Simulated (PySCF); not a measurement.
Gas-phase reaction: CrO2F2 + 2 ClO = CrO2Cl2 + 2 F + 2 O

Method: PySCF energies plus ideal-gas RRHO corrections (1 bar). † marks an energy on the PBE0/def2-TZVP geometry and frequencies; other levels use their own. 6-31G* has spherical d functions here. Open shells (unrestricted): ClO (multiplicity 2), F (multiplicity 2), O (multiplicity 3); the rest are closed-shell singlets. Spin-orbit splitting is ignored; it lowers the true energy and changes the entropy of ClO, F, O. B3LYP is the form with VWN-RPA correlation.

```tsv
level	ΔH°(298 K), kJ
B3LYP/6-31G*	811
M06-2X/def2-TZVP†	764
PBE/def2-TZVP†	[?]
PBE0/def2-QZVP†	[?]
LDA/def2-TZVP†	1180
ωB97M-V/def2-TZVP†	792
ωB97X-V/def2-TZVP†	[?]
```

### Question
Some entries are withheld; supply them.

### Answer

- PBE/def2-TZVP†, ΔH°(298 K), kJ: 944
- PBE0/def2-QZVP†, ΔH°(298 K), kJ: 796
- ωB97X-V/def2-TZVP†, ΔH°(298 K), kJ: 806
